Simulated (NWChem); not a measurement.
CH$_{5}$CuOS; SMILES [Cu](<-[OH2])[S]C

```xyz
9

Cu     0.0805    -0.6148     0.0005
S      0.6173     1.4437    -0.0006
C     -1.0015     2.2906     0.0006
H     -1.6001     2.0573    -0.8930
H     -0.8099     3.3747     0.0006
H     -1.5988     2.0572     0.8950
O     -0.2853    -2.5546     0.0005
H      0.0595    -3.0354     0.7635
H      0.0299    -3.0298    -0.7787
```
Atoms are numbered in this order, from 1.

All runs: NWChem. Medium grid unless said otherwise, to which SCAN and Minnesota functionals are sensitive. All runs use the structure optimised with PBE0/def2-SVP. Not confirmed as a minimum by frequencies. Hybrids' shares of exact exchange are those that their runs print; pure functionals count as 0. The functionals differ in more than this share.

| row | share of exact exchange | highest occupied level (eV) |
|---|---|---|
| PBE/def2-SVP | 0.00 | -3.53 |
| TPSS/def2-SVP | 0.00 | -3.60 |
| B3LYP/def2-SVP | 0.20 | -4.49 |
| B3PW91/def2-SVP | 0.20 | -4.54 |
| MPW1K/def2-SVP | 0.43 | withheld |
| M05-2X/def2-SVP | 0.56 | -5.90 |

**Question.** Fit a straight line of the last column on the one before it, predict the withheld value, and compare with the run.

**Answer.** 
1. Means of the 5 shown rows: x = 0.192, y = -4.412. Slope Σ(x − x̄)(y − ȳ)/Σ(x − x̄)² = -0.8745/0.2093 = -4.179; intercept -3.610.
2. The shown rows scatter about the line by 0.063 (root mean square); the largest residual is -0.09, at B3PW91/def2-SVP.
3. At x = 0.43 (MPW1K/def2-SVP; inside the shown range) the line gives -5.41.
4. The run gives -5.60, -0.19 from the line, 3.0 times the scatter.
